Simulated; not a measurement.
DFT, PBE, plane waves, the program's default PAW files: Cu(100) slab of 4 layers, 1x1, C adatom, atoms displaced (Cu4C), unrelaxed, 5 atoms. Basis and mesh were picked for this test and aren't claimed converged.

| Quantity | Value |
|---|---|
| cell | 2.56, 2.56, 27.02 Å; 90, 90, 90° |
| distance to the nearest atom | 2.08 to 2.56 Å |
| task | single point |
| k mesh | 10×10×1 |
| hamiltonian.xc | pbe |
| kind of files | paw |
| scf.occupations.method | fermi_dirac |
| scf.occupations.width | 0.05 eV |
| scf.initial_density.chi_scale | 0.1 |
| output.forces | true |
| binding of workers (--pin) | off |
| k-point pools (--kpoint-pools) | 1 |
| memory maximum (--max-ram) | 8GiB |
| accuracy | medium (default) |
| basis.precision | auto (default) |
| basis.xc_grid | 2 (default) |
| scf.eigensolver.kind | auto (default) |
| scf.convergence.dr2_threshold | 1e-07 (default) |
| scf.lower_state_search | light (default) |
| k-points after symmetry | 52 |
| bands at the start | 46 |
| electrons | 80 |
| plane waves at Γ | 3471 |
| cutoff (eV) | 420 |
| FFT grid | 18×18×192 |
| symmetry operations | 1 |

Settings of this run: scf.mixing.algorithm = auto, scf.mixing.preconditioner = kerker, scf.algorithm = auto; 4 threads.

| iteration | dr2 (eV) | Hψ |
|---|---|---|
| 1 | 1.13e3 | 14690 |
| 2 | 1.81e2 | 8712 |
| 3 | 1.02e2 | 8807 |
| 4 | 7.44e1 | 6515 |
| 5 | 7.81e0 | 6960 |
| 6 | 1.06e1 | 4460 |
| 7 | 5.63e0 | 3166 |
| 8 | 2.73e0 | 3072 |
| 9 | 1.80e0 | 3770 |
| 10 | 9.06e-1 | 3622 |
| 11 | 9.13e-1 | 3751 |
| 12 | 6.06e-1 | 3067 |
| 13 | 2.98e-1 | 2772 |
| 14 | 3.43e-1 | 3480 |
| … | … | … |
| 36 | 3.24e-3 | 2587 |
| 37 | 3.06e-3 | 2420 |
| 38 | 3.70e-3 | 3282 |
| 39 | 2.44e-3 | 2497 |
| 40 | 2.24e-3 | 2462 |
| 41 | 1.84e-3 | 2634 |
| 42 | 1.82e-3 | 2505 |
| 43 | 1.48e-3 | 2571 |
| … | … | … |
| 64 | 8.48e-7 | 3538 |
| 65 | 1.02e-6 | 3568 |
| 66 | 8.69e-7 | 3583 |
| 67 | 4.54e-7 | 2539 |
| 68 | 3.94e-7 | 3641 |
| 69 | 2.66e-7 | 2871 |
| 70 | 1.41e-7 | 2702 |
| 71 | 9.18e-8 | 12298 |

It converged after 71 SCF iterations (all cycles of the run, searches included).

Question: Which change of one setting makes this cycle converge in far fewer steps?

Answer: Several could match; the one computed here: scf.mixing.preconditioner = auto (default) (18 SCF iterations (all cycles of the run, searches included)) or scf.mixing.preconditioner = ldos (18 SCF iterations (all cycles of the run, searches included)) or scf.mixing.preconditioner = none (21 SCF iterations (all cycles of the run, searches included)), all else kept. The other changes of this size gave: scf.mixing.preconditioner = local_kerker (25); scf.mixing.preconditioner = kerker_dos (64); scf.mixing.algorithm = broyden (75). With more settings changed, the fewest of all runs of this system: scf.mixing.preconditioner = auto (default), scf.algorithm = direct_min (9). The first change moves the result by: energy under 0.001 meV/atom, forces (largest component) 0.085 meV/Å. Counts are of single runs.

Keys are those of the program.
